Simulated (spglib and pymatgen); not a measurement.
Space group Pbam (No. 55); a = 5.883 Å, b = 11.191 Å, c = 4.897 Å, α = 90.00°, β = 90.00°, γ = 90.00°

```json
[
 {"atom": "Rb", "site": "4h", "symmetry": "..m", "x": "0.3285", "y": "0.1340", "z": "0.5000"},
 {"atom": "Te", "site": "4g", "symmetry": "..m", "x": "0.3597", "y": "0.3969", "z": "0.0000"}
]
```

Problem. List the strongest reflections for neutron radiation (λ = 1.5401 Å).

Solution. Simulated powder pattern, neutron, λ = 1.5401 Å (kinematic, ideal powder, no thermal factors, coherent scattering alone; the 30 strongest lines at most, above 1 %, up to 2θ = 90°):

| 2θ (°) | I/Imax (%) | hkl |
|---|---|---|
| 24.93 | 31 | (111) |
| 28.55 | 100 | (121) |
| 31.41 | 23 | (210) |
| 31.95 | 26 | (040) |
| 33.79 | 11 | (131) |
| 36.66 | 24 | (002) |
| 38.95 | 19 | (230) |
| 47.19 | 10 | (151) |
| 49.03 | 21 | (212) |
| 49.41 | 24 | (042) |
| 50.75 | 25 | (311) |
| 54.55 | 22 | (232) |
| 54.87 | 23 | (161) |
| 56.15 | 16 | (331) |
| 61.13 | 26 | (123) |
| 64.63 | 7.3 | (252) |
| 66.08 | 15 | (351) |
| 76.28 | 14 | (313) |
| 77.94 | 7.2 | (004) |
| 78.40 | 11 | (272) |
| 79.64 | 13 | (163) |
| 80.68 | 7.6 | (182) |
| 80.71 | 9.7 | (333) |
| 84.12 | 8.5 | (442) |
| 86.43 | 9.6 | (214) |
| 86.71 | 11 | (044) |
| 86.78 | 18 | (521) |
| 87.34 | 10 | (291) |
| 88.29 | 8.5 | (372) |
| 89.44 | 11 | (353) |

Structure: Materials Project mp-8360, relaxed with DFT. (spglib and pymatgen; tolerance 0.01 Å.)
